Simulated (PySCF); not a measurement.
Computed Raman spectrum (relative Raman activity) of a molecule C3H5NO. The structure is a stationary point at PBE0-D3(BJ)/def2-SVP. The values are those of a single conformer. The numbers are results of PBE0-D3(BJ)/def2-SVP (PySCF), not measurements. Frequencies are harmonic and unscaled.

| ν (cm⁻¹) | relative intensity |
|---|---|
| 317 | 2.8 |
| 400 | 2.9 |
| 537 | 3.0 |
| 1033 | 2.4 |
| 1060 | 5.0 |
| 1171 | 2.7 |
| 1282 | 3.8 |
| 1305 | 7.0 |
| 1394 | 5.2 |
| 1418 | 6.7 |
| 1440 | 13 |
| 1495 | 7.2 |
| 2412 | 62 |
| 3037 | 100 |
| 3071 | 99 |
| 3125 | 100 |
| 3142 | 17 |
| 3884 | 65 |

Question: Pick the molecule that these values belong to.
A) C/N=C\C=O
B) C/C=N\C=O
C) N#CCCO
D) C1=NCCO1

Answer: C, N#CCCO
